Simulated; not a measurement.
Checking a run of the unnamed code on LaBeAl3 (I-4m2, 5 atoms in the cell). The aim is a self-consistent single point with DFT, PBEsol, plane waves, default PAW files made with PBE.

Input:

Input for the unnamed code:
```yaml
# LaBeAl3
crystal:
  lattice:
    - [-2.133790, 2.133790, 5.391560]
    - [2.133790, -2.133790, 5.391560]
    - [2.133790, 2.133790, -5.391560]
  atoms:
    - { symbol: La, position_ang: [0.000000, 0.000000, 0.000000] }
    - { symbol: Be, position_ang: [2.133790, 0.000000, 2.695780] }
    - { symbol: Al, position_ang: [-0.000000, 2.133790, 2.695780] }
    - { symbol: Al, position_ang: [-0.000000, 0.000000, 6.685966] }
    - { symbol: Al, position_ang: [-0.000000, 0.000000, 4.097154] }
basis:
  ecutwfc: 9.2 Ry
kpoints:
  mp_grid: { grid: [14, 14, 14] }
hamiltonian:
  xc: pbesol
  pseudopotentials: { kind: paw }
scf:
  occupations: { method: cold, width: 0.01 Ry }
output:
  forces: true
  eigenvalues: true
  stress: true
```

Output, abridged:

```
WARN basis.ecutwfc = 125.17237673154479 eV is below the records' recommended cutoff, and the density's cutoff is lower with it unless basis.ecutrho_ratio is …
   [... lines left out ...]
Bands: 16, of which v1, the nominal top of the filled ones, is band 11 counted from 1 (10 counted from 0)
Symmetry: 8 space group operations
Space group: I-4m2 (ITA 119), of the structure as read, at distance tolerance 4.6e-5 Å
k-points: 244 of 2744 (time reversal used)
PAW frozen core: La, regenerated for the run's functional, and the local potential with it
PAW frozen core: Be, regenerated for the run's functional, and the local potential with it
PAW frozen core: Al, regenerated for the run's functional, and the local potential with it
Initial density: superposition of atomic densities (neutral atoms: chi_scale 0, normalization atom), corrected by the library's trained network
Initial wavefunctions: pseudopotential atomic-orbital guess
Eigensolver: davidson
Functional: x = pbesol(κ = 0.804, μ = 0.12345679012345678), c = pbesol(β = 0.046)
SCF iter   1: F=—  HF=-7819.321019 eV  |F-HF|=—  |Δ(HF+E_count)|=         —  Δρ=2.27e-2  dr2=2.53e-1  ethr=1.77e-3  ⟨swp⟩=7.3  Hψ=24297  notcnv=0
all-band conjugate gradients solve this SCF's bands
preconditioner: auto → Kerker (q_TF=auto, 2.126 Å⁻¹)
SCF iter   2: F=—  HF=-7819.315347 eV  |F-HF|=—  |Δ(HF+E_count)|=   5.67e-3  S|Δr|=    0.00e0  Δρ=1.28e-2  dr2=9.41e-2  ethr=1.15e-3  ⟨swp⟩=1.0  Hψ=5858  notcnv=0
   [... lines left out ...]
SCF iter   4: F=—  HF=-7819.301538 eV  |F-HF|=—  |Δ(HF+E_count)|=   1.73e-4  S|Δr|=    0.00e0  Δρ=1.84e-4  dr2=3.79e-5  ethr=3.99e-6  ⟨swp⟩=2.2  Hψ=5507  notcnv=0
SCF iter   5: F=—  HF=-7819.297585 eV  |F-HF|=—  |Δ(HF+E_count)|=   3.95e-3  S|Δr|=    0.00e0  Δρ=4.10e-5  dr2=1.73e-6  ethr=1.72e-7  ⟨swp⟩=2.0  Hψ=5358  notcnv=0  defer=22
SCF iter   6: F=-7819.297584 eV  HF=-7819.297584 eV  |F-HF|=4.38e-8  |Δ(HF+E_count)|=   4.02e-7  S|Δr|=    0.00e0  Δρ=6.58e-6  dr2=7.83e-8  ethr=4.55e-10  ⟨swp⟩=6.2  Hψ=18741  notcnv=0
SCF 1 converged in 6 iterations: F = -7819.297584 eV  dr2 = 7.83e-8
Stability not checked (fill_not_monotonic)
Free energy (F): -7819.297584 eV
Internal energy: -7819.296055 eV  (E = F + TS)
E sigma→0 (E₀):  -7819.297074 eV
Entropy (-TS):   -0.001529 eV (-0.306 meV/atom)
Fermi energy:    8.955502 eV
--- Forces (eV/Å), atoms counted from 1 ---
  atom   1  La     0.00000000     0.00000000     0.00000000
  atom   2  Be     0.00000000     0.00000000     0.00000000
  atom   3  Al    -0.00000000     0.00000000     0.00000000
  atom   4  Al    -0.00000000     0.00000000    -0.33582193
  atom   5  Al     0.00000000     0.00000000     0.33582193
--- Stress (GPa, compression-positive) ---
        2.648469       0.000000       0.000000
        0.000000       2.648469       0.000000
       -0.000000       0.000000       4.752590
  P = ⅓ Tr σ = 3.3498 GPa (33.498 kbar)
  The stress holds the Pulay correction. Without it, at fixed plane waves, as pw.x and ABINIT print it: P = -9.1806 GPa
```

**Question.** Can these results be used? Check the input.

**Answer.** The run is not sound. The fault is a basis or grid far too coarse for these potentials. The error of an incomplete plane-wave basis or grid does not cancel at such settings. To fix it, restore the cutoff that the potentials need and check convergence. The run converged in 6 iterations without an error; against the sound input the free energy goes up by 1.43 eV/atom, the pressure goes from -1.72 to 3.35 GPa and the largest force goes from 0.135 to 0.336 eV/Å. At a fixed set of plane waves, without the program's Pulay estimate, the pressure is -9.18 GPa against -1.75 GPa.

An input that runs soundly differs in these lines (not the only fix; some lines may just follow from the change or write a value another way):
```diff
-  ecutwfc: 9.2 Ry
+  ecutwfc: 30.9 Ry
```

With that input, the run converged in 6 iterations: free energy E − TS (on the zero of these files) -7826.4427 eV; Fermi level (on the code's own zero) 8.53 eV; pressure -1.72 GPa; largest force (vector length) 0.135 eV/Å (DFT, PBEsol, plane waves, default PAW files made with PBE).

On the sound input: the starting cell comes from a database of computed structures (which also holds hypothetical and non-ambient phases and stackings), without a prior relaxation at this level. The unnamed code's pressure includes its estimate of the finite-basis (Pulay) stress.
